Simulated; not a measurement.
Input for the program: R-BLYP/def2-TZVPPD on CH3F (SMILES CF). Files ending in .json are basis or fitting sets from the Basis Set Exchange.

Input for the program:
```yaml
crystal:
  periodic: [false, false, false]
  atoms:
    - {symbol: C, position_ang: [-0.24474923, -0.28545308, -0.35939067]}
    - {symbol: F, position_ang: [-0.11525973, 0.89326027, 0.37138403]}
    - {symbol: H, position_ang: [-0.22007768, -1.12655373, 0.33352927]}
    - {symbol: H, position_ang: [-1.19494692, -0.26108598, -0.89349349]}
    - {symbol: H, position_ang: [0.58392155, -0.35037257, -1.06503115]}
basis:
  gaussian:
    orbitals: def2-TZVPPD.json
hamiltonian:
  xc: {name: BLYP}
scf: {lower_state_search: off}
```

Output:

```
Functional definition: BLYP
[...]
these checks for a lower state are left out or cut short: stability, starts, cluster_reference, orbital_swaps, neighbouring_geometries, increment
integrals: 0.02 GiB planned
548 factors; their error is unknown
mean field: 0.30 GiB planned
mean field evaluation 1: about -3799.2060 eV, gradient 4.4e1 eV
mean field evaluation 2: about -3795.1967 eV, gradient 6.0e1 eV
mean field evaluation 4: about -3803.4255 eV, gradient 5.3e0 eV
mean field evaluation 8: about -3803.4462 eV, gradient 4.7e-2 eV
mean field evaluation 16: about -3803.4462 eV, gradient 2.3e-6 eV
mean field -3803.44617747 eV, -139.7740689537 hartree, gradient 2.3e-6 eV, S^2 0.000000; 0 other end points of the search recorded, 0 dependent functions left out
reference -3803.44647253 eV, -139.7740797970 hartree; 9, 9 occupied and 119, 119 virtual orbitals, 548 factors
Total energy: -3803.44647253 eV, -139.7740797970 hartree
Checks for a lower state left out: stability, starts, cluster_reference, orbital_swaps, neighbouring_geometries, increment
```

The run converged.

Cost: around 0.4 core-seconds (rough).
